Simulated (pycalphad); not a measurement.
All values are pycalphad results on the COST 507 light-alloy database (1999) (1 atm), not direct measurements. The data set is of 1999 and partly superseded. Kinetics are ignored, which matters at the lower temperatures.

**Al-2.98Zr (at.%): equilibrium cooling sequence**

| T (°C) | phases above | phases below |
|---|---|---|
| 1247.7 | LIQUID | AL3ZR + LIQUID |
| 660.7 | AL3ZR + LIQUID | AL3ZR + FCC_A1 |

Changes were sought between steps of 50 K, so a narrower field can be missed.

Database names, with the compositions (at.%) that they take in these runs: AL3ZR: Al 75 Zr 25. FCC_A1 is fcc.
